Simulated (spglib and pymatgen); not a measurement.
```
CELL_PARAMETERS angstrom
      3.92373     0.00000     0.00000
     -1.96187     3.39805     0.00000
      0.00000     0.00000     6.28703
ATOMIC_POSITIONS crystal
  Sc 0.33333 0.66667 0.01389
  Cu 0.66667 0.33333 0.62080
  Se 0.66667 0.33333 0.23993
  Se 0.00000 0.00000 0.75338
```

### Question
Compute the reciprocal basis b1, b2, b3 (a_i·b_j = 2π δ_ij).

### Answer
rows in 1/Å:
```
1.6013  0.9245  0.0000
0.0000  1.8491  0.0000
0.0000  0.0000  0.9994
```

Zone volume 2.959 Å⁻³.

### Question
How many irreducible k-points remain of a Γ-centred 10×10×5 mesh, with time reversal?

### Answer
58 of 500.

Coordinates from mp-1219312 of the Materials Project (computed, not measured). Analysis: spglib and pymatgen, 0.01 Å.
